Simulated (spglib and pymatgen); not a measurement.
Simulated powder pattern, Cu Kα, λ = 1.54184 Å (kinematic, ideal powder, no thermal factors, no anomalous dispersion; the 14 strongest lines at most, above 1 %, up to 2θ = 90°):

```json
[
 {"2θ (°)": "32.20", "I/Imax (%)": "65"},
 {"2θ (°)": "33.76", "I/Imax (%)": "40"},
 {"2θ (°)": "34.18", "I/Imax (%)": "82"},
 {"2θ (°)": "34.26", "I/Imax (%)": "28"},
 {"2θ (°)": "34.40", "I/Imax (%)": "81"},
 {"2θ (°)": "35.49", "I/Imax (%)": "15"},
 {"2θ (°)": "36.98", "I/Imax (%)": "45"},
 {"2θ (°)": "38.58", "I/Imax (%)": "100"},
 {"2θ (°)": "39.74", "I/Imax (%)": "16"},
 {"2θ (°)": "40.41", "I/Imax (%)": "59"},
 {"2θ (°)": "40.66", "I/Imax (%)": "55"},
 {"2θ (°)": "54.51", "I/Imax (%)": "28"},
 {"2θ (°)": "64.73", "I/Imax (%)": "23"},
 {"2θ (°)": "65.12", "I/Imax (%)": "20"}
]
```

### Question
To which candidate does the pattern belong?
(A) Ce2In5Pd4, P2₁/m (No. 11), a = 9.7228 Å, b = 4.6674 Å, c = 10.6405 Å, α = γ = 90.00°, β = 102.70°
(B) Tb5(In2Pd)2, Pbam (No. 55), a = 8.0640 Å, b = 18.2618 Å, c = 3.6485 Å, α = β = γ = 90.00°
(C) Ce6Cd4Pd13, Im-3m (No. 229), a = b = c = 9.8607 Å, α = β = γ = 90.00°
(D) Ce(In2Pd)2, Pnma (No. 62), a = 18.3344 Å, b = 4.5291 Å, c = 7.3256 Å, α = β = γ = 90.00°

### Answer
A, Ce2In5Pd4, P2₁/m (No. 11), a = 9.7228 Å, b = 4.6674 Å, c = 10.6405 Å, α = γ = 90.00°, β = 102.70°

Other candidates: Ce6Cd4Pd13, DFT-relaxed, Materials Project mp-1190285; Ce(In2Pd)2, DFT-relaxed, Materials Project mp-641911; Tb5(In2Pd)2, DFT-relaxed, Materials Project mp-1192980.

The structure is the DFT-relaxed one (GGA, GGA+U or r2SCAN) of Materials Project entry mp-604594. (spglib and pymatgen; tolerance 0.01 Å.)
